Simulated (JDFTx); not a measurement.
System: Ti2Rh(001) (I4/mmm bulk; lattice of mp-1018124, not re-optimised at this level), 1x1 cell of 6 atoms in 6 planes (Ti outermost, slab composition Ti4Rh2), area 9.31 Å² a face, 8.0 Å between the outermost planes in a cell 24.1 Å high; k mesh 8×8×1, Fermi width 0.01 Ha, no spin polarisation. Whether this polymorph is the ambient one wasn't checked. Neither spin polarisation nor a larger cell was tried.

Profiles through the double layer of this slab, charged, in SCCS (g09 parameters), water, 0.5 M NaF; PBE, GBRV ultrasoft potentials, plane waves to 20/100 Ha, a modified build of JDFTx. z is the height above the outermost atoms, φ the plane-averaged electrostatic potential energy of an electron (zero in the bulk liquid), ρ_b the bound charge of solvent and ions, s the cavity shape function (0 in the solid, 1 in the liquid).

```json
[
 {"z (Å)": "0.82", "n (e/Å³)": "0.1496", "s": "0.00", "φ (eV)": "-5.143", "ρ_b (10⁻³ e/Å³)": "0.00"},
 {"z (Å)": "1.28", "n (e/Å³)": "0.0493", "s": "0.00", "φ (eV)": "-2.149", "ρ_b (10⁻³ e/Å³)": "0.00"},
 {"z (Å)": "1.74", "n (e/Å³)": "0.0235", "s": "0.00", "φ (eV)": "-0.652", "ρ_b (10⁻³ e/Å³)": "0.00"},
 {"z (Å)": "2.19", "n (e/Å³)": "0.0109", "s": "0.00", "φ (eV)": "-0.087", "ρ_b (10⁻³ e/Å³)": "-0.10"},
 {"z (Å)": "2.65", "n (e/Å³)": "0.0048", "s": "0.01", "φ (eV)": "0.036", "ρ_b (10⁻³ e/Å³)": "1.52"},
 {"z (Å)": "3.11", "n (e/Å³)": "0.0020", "s": "0.24", "φ (eV)": "0.025", "ρ_b (10⁻³ e/Å³)": "2.31"},
 {"z (Å)": "3.57", "n (e/Å³)": "0.0009", "s": "0.98", "φ (eV)": "0.022", "ρ_b (10⁻³ e/Å³)": "0.96"},
 {"z (Å)": "4.03", "n (e/Å³)": "0.0004", "s": "1.00", "φ (eV)": "0.020", "ρ_b (10⁻³ e/Å³)": "0.39"},
 {"z (Å)": "4.49", "n (e/Å³)": "0.0001", "s": "1.00", "φ (eV)": "0.018", "ρ_b (10⁻³ e/Å³)": "0.16"},
 {"z (Å)": "4.95", "n (e/Å³)": "0.0001", "s": "1.00", "φ (eV)": "0.017", "ρ_b (10⁻³ e/Å³)": "0.07"},
 {"z (Å)": "5.41", "n (e/Å³)": "0.0000", "s": "1.00", "φ (eV)": "0.015", "ρ_b (10⁻³ e/Å³)": "0.03"},
 {"z (Å)": "5.87", "n (e/Å³)": "0.0000", "s": "1.00", "φ (eV)": "0.013", "ρ_b (10⁻³ e/Å³)": "0.01"},
 {"z (Å)": "6.33", "n (e/Å³)": "0.0000", "s": "1.00", "φ (eV)": "0.012", "ρ_b (10⁻³ e/Å³)": "0.01"},
 {"z (Å)": "6.78", "n (e/Å³)": "0.0000", "s": "1.00", "φ (eV)": "0.011", "ρ_b (10⁻³ e/Å³)": "0.00"},
 {"z (Å)": "7.24", "n (e/Å³)": "0.0000", "s": "1.00", "φ (eV)": "0.010", "ρ_b (10⁻³ e/Å³)": "0.00"},
 {"z (Å)": "7.70", "n (e/Å³)": "0.0000", "s": "1.00", "φ (eV)": "0.009", "ρ_b (10⁻³ e/Å³)": "0.00"}
]
```

Is the electrode positively or negatively charged, and roughly by how much?

Negatively: σ = -4.0 μC/cm² per face. The liquid's bound charge is of the opposite sign overall, and far from the surface φ decays with the screening length (4.3 Å).
